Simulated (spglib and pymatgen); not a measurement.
**YbZnPd: one structure**

```yaml
crystal:
  lattice:
    - [6.98836, 0.00000, 0.00000]
    - [0.00000, 4.37309, 0.00000]
    - [0.00000, 0.00000, 7.77784]
  atoms:
    - { symbol: Yb, position: [0.51635, 0.25000, 0.80727] }
    - { symbol: Yb, position: [0.48365, 0.75000, 0.19273] }
    - { symbol: Yb, position: [0.98365, 0.75000, 0.30727] }
    - { symbol: Yb, position: [0.01635, 0.25000, 0.69273] }
    - { symbol: Zn, position: [0.66194, 0.25000, 0.42619] }
    - { symbol: Zn, position: [0.33806, 0.75000, 0.57381] }
    - { symbol: Zn, position: [0.83806, 0.75000, 0.92619] }
    - { symbol: Zn, position: [0.16194, 0.25000, 0.07381] }
    - { symbol: Pd, position: [0.71823, 0.75000, 0.60740] }
    - { symbol: Pd, position: [0.28177, 0.25000, 0.39260] }
    - { symbol: Pd, position: [0.78177, 0.25000, 0.10740] }
    - { symbol: Pd, position: [0.21823, 0.75000, 0.89260] }
```

Task: Give the reciprocal lattice vectors (with 2π) and the volume of the Brillouin zone.

Result: rows in 1/Å:
```
0.8991  0.0000  0.0000
0.0000  1.4368  0.0000
0.0000  0.0000  0.8078
```

Zone volume 1.044 Å⁻³.

Task: Reduce the Γ-centred 6×10×6 Monkhorst–Pack mesh by symmetry and time reversal: how many points are left?

Result: 96 of 360.

The structure is the DFT-relaxed one (GGA, GGA+U or r2SCAN) of Materials Project entry mp-13025. Analysis: spglib and pymatgen, 0.01 Å.
